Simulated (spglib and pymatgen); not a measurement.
Space group P-4m2 (No. 115); a = 4.480 Å, b = 4.480 Å, c = 9.986 Å, α = 90.00°, β = 90.00°, γ = 90.00°

| atom | site | symmetry | x | y | z |
|---|---|---|---|---|---|
| Eu | 2g | 2mm. | 0.0000 | 0.5000 | 0.2612 |
| Cu | 1c | -4m2 | 0.5000 | 0.5000 | 0.5000 |
| Te | 2g | 2mm. | 0.5000 | 0.0000 | 0.3610 |
| Te | 1b | -4m2 | 0.5000 | 0.5000 | 0.0000 |
| Te | 1a | -4m2 | 0.0000 | 0.0000 | 0.0000 |

### Question
Generate every atomic position in the conventional cell.

### Answer
7 atoms, in fractional coordinates:

| atom | x | y | z |
|---|---|---|---|
| Eu | 0.0000 | 0.5000 | 0.2612 |
| Eu | 0.5000 | 0.0000 | 0.7388 |
| Cu | 0.5000 | 0.5000 | 0.5000 |
| Te | 0.0000 | 0.5000 | 0.6390 |
| Te | 0.5000 | 0.0000 | 0.3610 |
| Te | 0.5000 | 0.5000 | 0.0000 |
| Te | 0.0000 | 0.0000 | 0.0000 |

Structure: Materials Project mp-1225340, relaxed with DFT. Worked out with spglib and pymatgen to 0.01 Å.
